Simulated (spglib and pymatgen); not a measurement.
Space group Fd-3m, origin choice 1 (No. 227); a = b = c = 8.0400 Å, α = β = γ = 90.00°

| atom | site | symmetry | x | y | z |
|---|---|---|---|---|---|
| Mn | 16d | .-3m | 0.6250 | 0.6250 | 0.6250 |
| O | 32e | .3m | 0.3891 | 0.3891 | 0.3891 |

Task: Decompose the zone-centre vibrations into irreducible representations and say which are IR or Raman active.

Result: Point group m-3m, 12 atoms in the primitive cell, 36 modes. Γ = A1g + Eg + T1g + 2T2g + 2A2u + 2Eu + 4T1u + 2T2u. Acoustic: T1u. IR active: 3T1u. Raman active: A1g + Eg + 2T2g. Silent: T1g + 2A2u + 2Eu + 2T2u. (Labels as in phonopy's character tables, standard setting.)

Structure: Materials Project mp-25275, relaxed with DFT. (spglib and pymatgen; tolerance 0.01 Å.)
